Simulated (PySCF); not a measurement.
Gas-phase reaction: 3 H3SiOH + 2 O3 ⇌ Si3O3 + 6 H2O

Computed with PySCF and rigid-rotor harmonic-oscillator thermochemistry at 1 bar. † marks an energy on the PBE0/def2-TZVP geometry and frequencies; other levels use their own. MP2 and CCSD(T) freeze the core. All species are closed-shell singlets. H3SiOH, Si3O3: computed as isolated molecules; such fragments, hydroxides, amides, oligomers or adducts are transient or little studied in the gas. MP2 isn't extrapolated to the basis-set limit. CCSD(T) isn't extrapolated to the basis-set limit. Strong static correlation: O3. Warning, large T1 diagnostic: O3 (CCSD(T)/def2-TZVPP†).

CCSD(T)/def2-TZVPP† gives ΔH°(298 K) = -1633 kJ.

Task: What do MP2/def2-SVP†, PBE0/def2-TZVP, PBE0/def2-SVP† give?

Result: MP2/def2-SVP†: -1477 kJ; PBE0/def2-TZVP: -1557 kJ; PBE0/def2-SVP†: -1464 kJ. For scale, ΔH°(298 K) is -1633 kJ at this level, -1662 kJ at ωB97M-V/def2-TZVP†, and runs from -1880 to -1252 kJ over the 20 levels computed.
